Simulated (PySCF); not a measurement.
Gas-phase reaction: WO2Cl2 + Cl2 = WOCl4 + O

Method: PySCF energies plus ideal-gas RRHO corrections (1 bar). † marks an energy on the PBE0/def2-TZVP geometry and frequencies. MP2 and CCSD(T) freeze the core. Open shells (unrestricted): O (multiplicity 3); the rest are closed-shell singlets. Spin-orbit splitting is ignored; it lowers the true energy and changes the entropy of O. B3LYP is the form with VWN-RPA correlation. W: scalar-relativistic def2 core potential, no spin-orbit coupling. MP2 isn't extrapolated to the basis-set limit. CCSD(T) isn't extrapolated to the basis-set limit. Warning, large T1 diagnostic: WO2Cl2, WOCl4 (CCSD(T)/def2-SVP†).

| level | ΔH°(298 K), kJ |
|---|---|
| B3LYP/def2-TZVP† | 284 |
| BLYP/def2-TZVP† | 317 |
| CCSD(T)/def2-SVP† | [?] |
| HF/def2-TZVP† | 59 |
| M06-2X/def2-TZVP† | [?] |
| MP2/def2-SVP† | 263 |
| MP2/def2-TZVPP† | [?] |
| PBE0/def2-QZVP† | 267 |
| PBE0/def2-SVP† | 235 |
| ωB97M-V/def2-TZVP† | 271 |
| ωB97X-V/def2-TZVP† | [?] |

**Question.** Fill in the missing entries.

**Answer.** 
- CCSD(T)/def2-SVP†, ΔH°(298 K), kJ: 232
- M06-2X/def2-TZVP†, ΔH°(298 K), kJ: 277
- MP2/def2-TZVPP†, ΔH°(298 K), kJ: 291
- ωB97X-V/def2-TZVP†, ΔH°(298 K), kJ: 275
